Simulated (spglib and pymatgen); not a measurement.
NiSb₆Ru: a form to analyse

```
CELL_PARAMETERS angstrom
      6.47922    -4.62396     0.00000
      6.47922     4.62396     0.00000
     -6.47415     0.00000     6.55652
ATOMIC_POSITIONS crystal
  Ni 0.50000 0.00000 0.50000
  Ni 0.00000 0.50000 0.50000
  Sb 0.15567 0.15567 0.82145
  Sb 0.84433 0.84433 0.17855
  Sb 0.84296 0.84296 0.50344
  Sb 0.15704 0.15704 0.49656
  Sb 0.50630 0.81904 0.66150
  Sb 0.49370 0.18096 0.33850
  Sb 0.18096 0.49370 0.33850
  Sb 0.81904 0.50630 0.66150
  Sb 0.34053 0.66475 0.15927
  Sb 0.65947 0.33525 0.84073
  Sb 0.33525 0.65947 0.84073
  Sb 0.66475 0.34053 0.15927
  Ru 0.50000 0.00000 0.00000
  Ru 0.00000 0.50000 0.00000
```

Question: Give the reciprocal lattice vectors (with 2π) and the volume of the Brillouin zone.

Answer: rows in 1/Å:
```
 0.4849  -0.6794   0.4788
 0.4849   0.6794   0.4788
 0.0000   0.0000   0.9583
```

Zone volume 0.6314 Å⁻³.

Question: Reduce the Γ-centred 4×4×4 Monkhorst–Pack mesh by symmetry and time reversal: how many points are left?

Answer: 24 of 64.

The structure is the DFT-relaxed one (GGA, GGA+U or r2SCAN) of Materials Project entry mp-1219954. Worked out with spglib and pymatgen to 0.01 Å.
